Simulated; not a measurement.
Potential energy curve for CH, doublet.

- CASSCF(5,5)/cc-pVTZ

The active space was taken from AVAS on the full valence shells. The lowest solution found at each distance is kept, so the active orbitals can change their character along the curve. Natural occupation numbers of the active orbitals:

| R / Å | occupations |
|---|---|
| 0.89 | 1.99 1.92 1.00 0.07 0.01 |
| 0.95 | 1.99 1.92 1.00 0.07 0.01 |
| 1.01 | 1.99 1.93 1.00 0.07 0.02 |
| 1.06 | 1.98 1.93 1.00 0.07 0.02 |
| 1.08 | 1.98 1.93 1.00 0.07 0.02 |
| 1.13 | 1.98 1.93 1.00 0.07 0.02 |
| 1.15 | 1.98 1.93 1.00 0.07 0.03 |
| 1.19 | 1.97 1.93 1.00 0.07 0.03 |
| 1.25 | 1.97 1.93 1.00 0.07 0.04 |
| 1.29 | 1.97 1.93 1.00 0.07 0.04 |
| 1.39 | 1.96 1.92 1.00 0.06 0.06 |
| 1.54 | 1.95 1.90 1.00 0.09 0.06 |

The scan ran from 0.89 to 4.53 Å; beyond the distances shown one of the unrestricted levels run for this scan, shown here or not, changes its spin distribution in one step.
